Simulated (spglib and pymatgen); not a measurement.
The cell below is in an arbitrary setting: basis, origin, orientation and order of atoms are not standard.

```
TaMo
1.0
    0.00000     0.00000     4.45999
   -1.60971    -2.32940     4.45999
    1.60971    -2.32940     4.45999
Mo Ta
1 1
Direct
  0.44171   0.48226   0.37105
  0.94171   0.98226   0.87105
```

### Question
What is the symmetry of this crystal? Give space group, standard cell and sites.

### Answer
Orthorhombic, point group mmm, Pearson symbol oS4; the primitive cell holds 2 atoms. Sites, in one of the equivalent choices of origin:

Space group Cmmm (No. 65); a = 3.219 Å, b = 4.659 Å, c = 4.460 Å, α = β = γ = 90.00°

| atom | site | symmetry | x | y | z |
|---|---|---|---|---|---|
| Ta | 2c | mmm | 0.0000 | 0.5000 | 0.5000 |
| Mo | 2a | mmm | 0.0000 | 0.0000 | 0.0000 |

Structure: Materials Project mp-1217895, relaxed with DFT. (spglib and pymatgen; tolerance 0.01 Å.)
